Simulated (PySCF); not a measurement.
Gas-phase reaction: Au2 = 2 Au

Energies from PySCF, thermal terms from the rigid-rotor harmonic-oscillator model, ideal gas at 1 bar. † marks an energy on the PBE0/def2-TZVP geometry and frequencies; other levels use their own. MP2 freezes the core. Open shells (unrestricted): Au (multiplicity 2); the rest are closed-shell singlets. Au: scalar-relativistic def2 core potential, no spin-orbit coupling. MP2 isn't extrapolated to the basis-set limit.

ωB97X-V/def2-TZVP† gives ΔH°(298 K) = 183 kJ.

Problem. What do PBE0/def2-QZVP†, PBE0/def2-TZVP, MP2/def2-SVP† give?

Solution. PBE0/def2-QZVP†: 199 kJ; PBE0/def2-TZVP: 193 kJ; MP2/def2-SVP†: 210 kJ. For scale, ΔH°(298 K) is 183 kJ at this level, 183 kJ at ωB97M-V/def2-TZVP†, and runs from 68 to 371 kJ over the 18 levels computed.
